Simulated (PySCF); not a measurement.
Gas-phase reaction: Ge(OH)₄ + S₂ = GeH₃ + 2 SO₂ + H

Method: PySCF energies plus ideal-gas RRHO corrections (1 bar). † marks an energy on the PBE0/def2-TZVP geometry and frequencies. MP2 and CCSD(T) freeze the core. Open shells (unrestricted): S₂ (multiplicity 3), GeH₃ (multiplicity 2), H (multiplicity 2); the rest are closed-shell singlets. B3LYP is the form with VWN-RPA correlation. Ge: all electrons, no relativistic terms. Ge(OH)₄, GeH₃: computed as isolated molecules; such fragments, hydroxides, amides, oligomers or adducts are transient or little studied in the gas. MP2 isn't extrapolated to the basis-set limit; its ΔH°(298 K) is 865.7 kJ in def2-SVP and 733.8 kJ in def2-TZVPP. CCSD(T) isn't extrapolated to the basis-set limit; its ΔH°(298 K) is 886.2 kJ in def2-SVP and 765.2 kJ in def2-TZVPP. The harmonic model lacks anharmonicity and excited electronic states, which grow with temperature; levels with a mode under 35 cm⁻¹ are left out. Internal rotation in Ge(OH)₄ is treated as a harmonic vibration of one conformer, which makes the entropy rough. Warning, large T1 diagnostic: SO₂ (CCSD(T)/def2-SVP†, CCSD(T)/def2-TZVPP†).

ΔH° and ΔS° at 298 K: B3LYP/def2-TZVP† 711 kJ, 260 J/K; CCSD(T)/def2-SVP† 886 kJ, 260 J/K; CCSD(T)/def2-TZVPP† 765 kJ, 260 J/K; M06-2X/def2-TZVP† 827 kJ, 260 J/K; MP2/def2-TZVPP† 734 kJ, 260 J/K.

Question: With the heat capacities included, give log10 K (1 bar) at 500, 600, 800, 1400, 2500 K from B3LYP/def2-TZVP†, CCSD(T)/def2-SVP†, CCSD(T)/def2-TZVPP†, M06-2X/def2-TZVP†, MP2/def2-TZVPP†.

Answer: 
```tsv
T (K)	B3LYP/def2-TZVP†	CCSD(T)/def2-SVP†	CCSD(T)/def2-TZVPP†	M06-2X/def2-TZVP†	MP2/def2-TZVPP†
500	-60.8	-79.1	-66.4	-72.9	-63.2
600	-48.5	-63.7	-53.2	-58.6	-50.5
800	-33.2	-44.6	-36.7	-40.7	-34.6
1400	-13.6	-20.1	-15.6	-17.9	-14.4
2500	-2.2	-5.9	-3.3	-4.6	-2.7
```
